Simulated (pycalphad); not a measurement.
## Effect of Cu content in Mg-Cu

CALPHAD calculation (pycalphad, COST 507 light-alloy database (1999)), 1 atm. The data set is of 1999 and partly superseded. Amounts are mole fractions of atoms.

| alloy | liquidus (°C) | first solid | solidus (°C) | phases at 327 °C |
|---|---|---|---|---|
| Mg-23.87Cu (at.%) | 543 | CUMG2 | 487 | CUMG2 0.72, HCP_A3 0.28 |
| Mg-47.75Cu (at.%) | 658 | LAVES_C15 | 552 | CUMG2 0.56, LAVES_C15 0.44 |
| Mg-71.62Cu (at.%) | 789 | LAVES_C15 | 725 | LAVES_C15 0.85, FCC_A1 0.15 |
| Mg-95.5Cu (at.%) | 1028 | FCC_A1 | 799 | FCC_A1 0.93, LAVES_C15 0.07 |

Database names, with the compositions (at.%) that they take in these runs: CUMG2: Mg 67 Cu 33; LAVES_C15: Cu 64-69 Mg 31-36. FCC_A1 is fcc; HCP_A3 is hcp.
